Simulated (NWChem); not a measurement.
System meant: CH₄FInO₂; SMILES C[O][In]([F])[OH]

The following NWChem deck was run.

```
start job
memory heap 200 mb stack 900 mb global 1100 mb
geometry units angstroms noautoz
  In    -0.082299     0.293483     0.000000
  F      1.107448     1.842681     0.000000
  O     -2.034144     0.660122     0.000000
  H     -2.197418     1.611851     0.000000
  O      0.791041    -1.481691     0.000000
  C      0.075937    -2.686872     0.000000
  H     -0.565283    -2.816950    -0.892554
  H      0.805184    -3.515530     0.000000
  H     -0.565283    -2.816950     0.892554
end
basis spherical
  In library def2-svp
  F library def2-svp
  O library def2-svp
  H library def2-svp
  C library def2-svp
end
ecp
  In library def2-ecp
end
dft
  odft
  mult 2
  xc pbe0
  iterations 150
  mulliken
end
task dft energy
```

End of the output:

```
 Summary of "ao basis" -> "" (spherical)
 ------------------------------------------------------------------------------
       Tag                 Description            Shells   Functions and Types
 ---------------- ------------------------------  ------  ---------------------
 In                         def2-svp                10       26   4s4p2d
 F                          def2-svp                 6       14   3s2p1d
 O                          def2-svp                 6       14   3s2p1d
 H                          def2-svp                 3        5   2s1p
 C                          def2-svp                 6       14   3s2p1d

                                 NWChem DFT Module
                                 -----------------

 Summary of "ao basis" -> "ao basis" (spherical)
 ------------------------------------------------------------------------------
       Tag                 Description            Shells   Functions and Types
 ---------------- ------------------------------  ------  ---------------------
 In                         def2-svp                10       26   4s4p2d
 F                          def2-svp                 6       14   3s2p1d
 O                          def2-svp                 6       14   3s2p1d
 H                          def2-svp                 3        5   2s1p
 C                          def2-svp                 6       14   3s2p1d

      Symmetry analysis of basis
      --------------------------

        a'         71
        a"         31

  number of electrons :                   56
  multiplicity        :                    2
 ------------------------------------------------------------------------
  no. of electrons and multiplicity not compatible                  56
 ------------------------------------------------------------------------
 ------------------------------------------------------------------------
  current input line :
    31: task dft energy
 ------------------------------------------------------------------------
 ------------------------------------------------------------------------
 There is an error in the input file
 ------------------------------------------------------------------------
 For more information see the NWChem manual at https://nwchemgit.github.io

0: no. of electrons and multiplicity not compatible:Received an Error in Communication
```

### Question
What is wrong, and how is it mended?

### Answer
The input was rejected before any calculation. Cause: the multiplicity doesn't fit the number of electrons (an even count wants an odd multiplicity, and the reverse). This input runs:
```
start job
memory heap 200 mb stack 900 mb global 1100 mb
geometry units angstroms noautoz
  In    -0.082299     0.293483     0.000000
  F      1.107448     1.842681     0.000000
  O     -2.034144     0.660122     0.000000
  H     -2.197418     1.611851     0.000000
  O      0.791041    -1.481691     0.000000
  C      0.075937    -2.686872     0.000000
  H     -0.565283    -2.816950    -0.892554
  H      0.805184    -3.515530     0.000000
  H     -0.565283    -2.816950     0.892554
end
basis spherical
  In library def2-svp
  F library def2-svp
  O library def2-svp
  H library def2-svp
  C library def2-svp
end
ecp
  In library def2-ecp
end
dft
  xc pbe0
  iterations 150
  mulliken
end
task dft energy
```
It converges to -480.42619 Ha (PBE0/def2-SVP with def2 effective core potentials on In).
